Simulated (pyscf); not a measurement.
5 gas-phase steps of one pattern: substitution at C on the doublet surface, C–H broken and C–Si or C–Sn formed. Single points on ωB97X-D3(BJ)/def2-SVP structures (PySCF, gas phase). Electronic energies in kcal/mol, from the separated reactants; ΔE‡ and ΔE at ωB97M-D3(BJ)/def2-TZVP. Rows were drawn at random from the steps of this pattern with a verified saddle, stable references and no exit in the data more than 5 kcal/mol lower.

```
row                                                    step     ΔE   ΔE‡
---  ------------------------------------------------------  -----  ----
1    H₃Si–O–SiH•–O–SiH₃ + CH₄ → H₃C–SiH(O–SiH₃)–O–SiH₃ + H•  +11.6  44.5
2            CH₄ + H₃C–Si•(OH)–OH → H₃C–Si(CH₃)(OH)–OH + H•  +12.7  46.0
3                     SiH₃• + H₃C–SiH₃ → H₃Si–CH₂–SiH₃ + H•  +16.2     ?
4                      CH₄ + H₃C–SiH₂• -> H₃C–SiH₂–CH₃ + H•  +16.9  46.2
5             CH₄ + Cl–Sn•(Cl)–Cl -> H₃C–Sn(Cl)(Cl)–Cl + H•  +42.0  55.3
```

From a straight line through the complete rows, estimate the missing barrier and say how far the line can be trusted.

Over the 4 complete rows the means are +20.8 (ΔE) and 48.0 (ΔE‡); least squares gives b = 0.34 and a = 40.9 kcal/mol, with residuals of 0.5 kcal/mol (root mean square; largest 0.8, row 2). For row 3: 40.9 + 0.34 × (+16.2) = 46.4 kcal/mol. The computed barrier is 41.2 kcal/mol, 5.2 under the line. The line follows the complete rows closely but misses this one by more than their scatter. Each barrier is that of the saddle found. Elements past Kr carry the def2 core potentials, without spin-orbit coupling.
